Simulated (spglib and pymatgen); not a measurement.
# HoBi$_{2}$IO$_{4}$: a form to analyse

```
CELL_PARAMETERS angstrom
      3.93737     0.00000     0.00000
      0.00000     3.93737     0.00000
      0.00000     0.00000     9.68704
ATOMIC_POSITIONS crystal
  Ho 0.00000 0.00000 0.00000
  Bi 0.50000 0.50000 0.25646
  Bi 0.50000 0.50000 0.74354
  I  0.00000 0.00000 0.50000
  O  0.00000 0.50000 0.14152
  O  0.00000 0.50000 0.85848
  O  0.50000 0.00000 0.14152
  O  0.50000 0.00000 0.85848
```

**Question.** Write the same structure as an XYZ file.

**Answer.** 
```xyz
8
Lattice="3.9374 0.0000 0.0000 0.0000 3.9374 0.0000 0.0000 0.0000 9.6870" Properties=species:S:1:pos:R:3 pbc="T T T"
Ho     0.0000     0.0000     0.0000
Bi     1.9687     1.9687     2.4843
Bi     1.9687     1.9687     7.2027
I      0.0000     0.0000     4.8435
O      0.0000     1.9687     1.3709
O      0.0000     1.9687     8.3161
O      1.9687     0.0000     1.3709
O      1.9687     0.0000     8.3161
```

Structure: Materials Project mp-551101, relaxed with DFT. By spglib and pymatgen, symprec 0.01 Å.
